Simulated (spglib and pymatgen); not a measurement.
Nb3NiS6 in P6₃22

Space group P6₃22 (No. 182); a = b = 5.8195 Å, c = 11.9753 Å, α = β = 90.00°, γ = 120.00°

| atom | site | symmetry | x | y | z |
|---|---|---|---|---|---|
| Nb | 2a | 32. | 0.0000 | 0.0000 | 0.0000 |
| Nb | 4f | 3.. | 0.6667 | 0.3333 | 0.0030 |
| Ni | 2c | 3.2 | 0.3333 | 0.6667 | 0.2500 |
| S | 12i | 1 | 0.0017 | 0.3339 | 0.1308 |

Question: List all atoms of the conventional cell.

Answer: 20 atoms, in fractional coordinates:

```
atom       x       y       z
----  ------  ------  ------
Nb    0.0000  0.0000  0.0000
Nb    0.0000  0.0000  0.5000
Nb    0.3333  0.6667  0.5030
Nb    0.3333  0.6667  0.9970
Nb    0.6667  0.3333  0.0030
Nb    0.6667  0.3333  0.4970
Ni    0.3333  0.6667  0.2500
Ni    0.6667  0.3333  0.7500
S     0.0017  0.3339  0.1308
S     0.0017  0.6678  0.3692
S     0.3322  0.3339  0.3692
S     0.3322  0.9983  0.1308
S     0.3339  0.0017  0.8692
S     0.3339  0.3322  0.6308
S     0.6661  0.6678  0.1308
S     0.6661  0.9983  0.3692
S     0.6678  0.0017  0.6308
S     0.6678  0.6661  0.8692
S     0.9983  0.3322  0.8692
S     0.9983  0.6661  0.6308
```

The structure is the DFT-relaxed one (GGA, GGA+U or r2SCAN) of Materials Project entry mp-1173526. Worked out with spglib and pymatgen to 0.01 Å.
